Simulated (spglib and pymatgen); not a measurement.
Space group Cmcm (No. 63); a = 4.322 Å, b = 16.890 Å, c = 4.231 Å, α = β = γ = 90.00°

| atom | site | symmetry | x | y | z |
|---|---|---|---|---|---|
| La | 4c | m2m | 0.0000 | 0.6090 | 0.2500 |
| Ni | 4c | m2m | 0.0000 | 0.1828 | 0.7500 |
| Ge | 4c | m2m | 0.0000 | 0.2500 | 0.2500 |
| Ge | 4c | m2m | 0.0000 | 0.0434 | 0.7500 |

### Question
List the strongest reflections for Cu Kα radiation (λ = 1.54184 Å).

### Answer
Simulated powder pattern, Cu Kα, λ = 1.54184 Å (kinematic, ideal powder, no thermal factors, no anomalous dispersion; the 30 strongest lines at most, above 1 %, up to 2θ = 90°):

| 2θ (°) | d (Å) | I/Imax (%) | hkl |
|---|---|---|---|
| 10.48 | 8.445 | 6.0 | (020) |
| 23.52 | 3.783 | 4.2 | (021) |
| 25.99 | 3.428 | 4.8 | (130) |
| 29.89 | 2.989 | 3.4 | (041) |
| 30.03 | 2.976 | 20 | (111) |
| 31.79 | 2.815 | 5.8 | (060) |
| 33.65 | 2.664 | 100 | (131) |
| 33.68 | 2.661 | 38 | (150) |
| 38.41 | 2.344 | 33 | (061) |
| 40.02 | 2.253 | 6.1 | (151) |
| 41.80 | 2.161 | 32 | (200) |
| 42.74 | 2.116 | 30 | (002) |
| 48.17 | 1.889 | 10 | (081) |
| 48.26 | 1.886 | 4.1 | (171) |
| 53.21 | 1.721 | 13 | (190) |
| 53.46 | 1.714 | 2.7 | (260) |
| 55.49 | 1.656 | 18 | (152) |
| 57.83 | 1.594 | 3.5 | (191) |
| 58.06 | 1.589 | 19 | (261) |
| 61.32 | 1.512 | 20 | (202) |
| 65.65 | 1.422 | 8.0 | (281) |
| 68.54 | 1.369 | 11 | (1 11 1) |
| 70.53 | 1.335 | 11 | (192) |
| 71.14 | 1.325 | 11 | (331) |
| 71.15 | 1.325 | 4.1 | (350) |
| 72.46 | 1.304 | 11 | (133) |
| 75.38 | 1.261 | 4.4 | (063) |
| 79.44 | 1.206 | 4.1 | (0 14 0) |
| 84.85 | 1.143 | 3.5 | (390) |
| 86.71 | 1.123 | 5.0 | (352) |

Structure: Materials Project mp-21077, relaxed with DFT. (spglib and pymatgen; tolerance 0.01 Å.)
